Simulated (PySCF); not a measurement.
Gas-phase reaction: CH₃NH₂ + HNC = C₂H₄ + N₂H₂

Computed with PySCF and rigid-rotor harmonic-oscillator thermochemistry at 1 bar. † marks an energy on the PBE0/def2-TZVP geometry and frequencies; other levels use their own. CCSD(T) freezes the core. 6-31G* has spherical d functions here. All species are closed-shell singlets. B3LYP is the form with VWN-RPA correlation. CCSD(T) isn't extrapolated to the basis-set limit; its ΔH°(298 K) is 77.3 kJ in def2-SVP and 82.6 kJ in def2-TZVPP. The harmonic model lacks anharmonicity and excited electronic states, which grow with temperature; levels with a mode under 35 cm⁻¹ are left out. Internal rotation in CH₃NH₂ is treated as a harmonic vibration of one conformer, which makes the entropy rough.

ΔH° and ΔS° at 298 K: B3LYP/def2-TZVP† 75 kJ, -8 J/K; CCSD(T)/def2-TZVPP† 83 kJ, -8 J/K; HF/6-31G* 101 kJ, -7 J/K; M06-2X/def2-TZVP† 94 kJ, -8 J/K.

### Question
With the heat capacities included, give log10 K (1 bar) at 600, 800, 1000, 1400, 1600 K from B3LYP/def2-TZVP†, CCSD(T)/def2-TZVPP†, HF/6-31G*, M06-2X/def2-TZVP†.

### Answer
| T (K) | B3LYP/def2-TZVP† | CCSD(T)/def2-TZVPP† | HF/6-31G* | M06-2X/def2-TZVP† |
|---|---|---|---|---|
| 600 | -7.1 | -7.8 | -9.3 | -8.8 |
| 800 | -5.6 | -6.0 | -7.2 | -6.8 |
| 1000 | -4.6 | -5.0 | -6.0 | -5.6 |
| 1400 | -3.6 | -3.9 | -4.5 | -4.3 |
| 1600 | -3.3 | -3.5 | -4.1 | -3.9 |
